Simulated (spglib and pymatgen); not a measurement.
## Er5Si3C in P6₃/mcm

Space group P6₃/mcm (No. 193); a = b = 8.3929 Å, c = 6.2847 Å, α = β = 90.00°, γ = 120.00°

| atom | site | symmetry | x | y | z |
|---|---|---|---|---|---|
| Er | 4d | 3.2 | 0.3333 | 0.6667 | 0.0000 |
| Er | 6g | m2m | 0.2242 | 0.2242 | 0.2500 |
| Si | 6g | m2m | 0.5937 | 0.5937 | 0.2500 |
| C | 2b | -3.m | 0.0000 | 0.0000 | 0.0000 |

In the conventional cell, repeated periodically, the Er atom at (0.2242, 0.2242, 0.2500) of the first cell is removed; no atom relaxes.

Problem. Which space group has the crystal after this change?

Solution. Orthorhombic, point group mm2 (order 4, from 24), Pearson symbol oS34. Geometry alone; nothing is said of energy. Sites in one of the equivalent settings:

Space group Amm2 (No. 38); a = 6.2847 Å, b = 14.5370 Å, c = 8.3929 Å, α = β = γ = 90.00°

```json
[
 {"atom": "Er", "site": "8f", "symmetry": "1", "x": "0.2500", "y": "0.3333", "z": "0.0000"},
 {"atom": "Er", "site": "2b", "symmetry": "mm2", "x": "0.5000", "y": "0.5000", "z": "0.2758"},
 {"atom": "Er", "site": "4d", "symmetry": "m..", "x": "0.0000", "y": "0.3879", "z": "0.3879"},
 {"atom": "Er", "site": "4e", "symmetry": "m..", "x": "0.5000", "y": "0.1121", "z": "0.1121"},
 {"atom": "Si", "site": "2b", "symmetry": "mm2", "x": "0.5000", "y": "0.5000", "z": "0.9063"},
 {"atom": "Si", "site": "2a", "symmetry": "mm2", "x": "0.0000", "y": "0.0000", "z": "0.5937"},
 {"atom": "Si", "site": "4d", "symmetry": "m..", "x": "0.0000", "y": "0.2031", "z": "0.2031"},
 {"atom": "Si", "site": "4e", "symmetry": "m..", "x": "0.5000", "y": "0.2969", "z": "0.2969"},
 {"atom": "C", "site": "4c", "symmetry": ".m.", "x": "0.2500", "y": "0.0000", "z": "0.0000"}
]
```

Structure: Materials Project mp-1189015, relaxed with DFT. Analysis: spglib and pymatgen, 0.01 Å.
